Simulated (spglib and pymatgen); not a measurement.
Simulated powder pattern, Cu Kα1, λ = 1.54056 Å (kinematic, ideal powder, no thermal factors, no anomalous dispersion; the 14 strongest lines at most, above 1 %, up to 2θ = 90°):

```json
[
 {"2θ (°)": "33.91", "I/Imax (%)": "85"},
 {"2θ (°)": "35.17", "I/Imax (%)": "59"},
 {"2θ (°)": "38.03", "I/Imax (%)": "31"},
 {"2θ (°)": "39.40", "I/Imax (%)": "99"},
 {"2θ (°)": "40.46", "I/Imax (%)": "25"},
 {"2θ (°)": "40.96", "I/Imax (%)": "46"},
 {"2θ (°)": "41.60", "I/Imax (%)": "83"},
 {"2θ (°)": "43.01", "I/Imax (%)": "48"},
 {"2θ (°)": "43.29", "I/Imax (%)": "100"},
 {"2θ (°)": "44.25", "I/Imax (%)": "34"},
 {"2θ (°)": "44.54", "I/Imax (%)": "50"},
 {"2θ (°)": "47.25", "I/Imax (%)": "34"},
 {"2θ (°)": "70.85", "I/Imax (%)": "27"},
 {"2θ (°)": "71.36", "I/Imax (%)": "24"}
]
```

Which structure gives this pattern?
A) Mn2Ge, P6₃/mmc (No. 194), a = b = 4.1868 Å, c = 5.1061 Å, α = β = 90.00°, γ = 120.00°
B) MnGa6, Cmcm (No. 63), a = 7.6030 Å, b = 6.5599 Å, c = 8.9112 Å, α = β = γ = 90.00°
C) Mn3Ge, Pm-3m (No. 221), a = b = c = 3.6515 Å, α = β = γ = 90.00°
D) GaBi, F-43m (No. 216), a = b = c = 6.3653 Å, α = β = γ = 90.00°

B, MnGa6, Cmcm (No. 63), a = 7.6030 Å, b = 6.5599 Å, c = 8.9112 Å, α = β = γ = 90.00°

Other candidates: GaBi, DFT-relaxed, Materials Project mp-1018126; Mn3Ge, DFT-relaxed, Materials Project mp-20139; Mn2Ge, DFT-relaxed, Materials Project mp-20473.

Structure: Materials Project mp-1104563, relaxed with DFT. Analysis: spglib and pymatgen, 0.01 Å.
